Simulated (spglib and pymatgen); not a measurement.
Space group Fm-3m (No. 225); a = b = c = 11.265 Å, α = β = γ = 90.00°

```tsv
atom	site	symmetry	x	y	z
K	4b	m-3m	0.5000	0.5000	0.5000
Rb	8c	-43m	0.2500	0.2500	0.2500
Dy	4a	m-3m	0.0000	0.0000	0.0000
Cl	24e	4m.m	0.0000	0.0000	0.2338
```

**Question.** Generate every atomic position in the conventional cell.

**Answer.** 40 atoms, in fractional coordinates:

```tsv
atom	x	y	z
K	0.0000	0.0000	0.5000
K	0.0000	0.5000	0.0000
K	0.5000	0.0000	0.0000
K	0.5000	0.5000	0.5000
Rb	0.2500	0.2500	0.2500
Rb	0.2500	0.2500	0.7500
Rb	0.2500	0.7500	0.2500
Rb	0.2500	0.7500	0.7500
Rb	0.7500	0.2500	0.2500
Rb	0.7500	0.2500	0.7500
Rb	0.7500	0.7500	0.2500
Rb	0.7500	0.7500	0.7500
Dy	0.0000	0.0000	0.0000
Dy	0.0000	0.5000	0.5000
Dy	0.5000	0.0000	0.5000
Dy	0.5000	0.5000	0.0000
Cl	0.0000	0.0000	0.2338
Cl	0.0000	0.0000	0.7662
Cl	0.0000	0.2338	0.0000
Cl	0.0000	0.2662	0.5000
Cl	0.0000	0.5000	0.2662
Cl	0.0000	0.5000	0.7338
Cl	0.0000	0.7338	0.5000
Cl	0.0000	0.7662	0.0000
Cl	0.2338	0.0000	0.0000
Cl	0.2338	0.5000	0.5000
Cl	0.2662	0.0000	0.5000
Cl	0.2662	0.5000	0.0000
Cl	0.5000	0.0000	0.2662
Cl	0.5000	0.0000	0.7338
Cl	0.5000	0.2338	0.5000
Cl	0.5000	0.2662	0.0000
Cl	0.5000	0.5000	0.2338
Cl	0.5000	0.5000	0.7662
Cl	0.5000	0.7338	0.0000
Cl	0.5000	0.7662	0.5000
Cl	0.7338	0.0000	0.5000
Cl	0.7338	0.5000	0.0000
Cl	0.7662	0.0000	0.0000
Cl	0.7662	0.5000	0.5000
```

The structure is the DFT-relaxed one (GGA, GGA+U or r2SCAN) of Materials Project entry mp-1114044. Analysis: spglib and pymatgen, 0.01 Å.
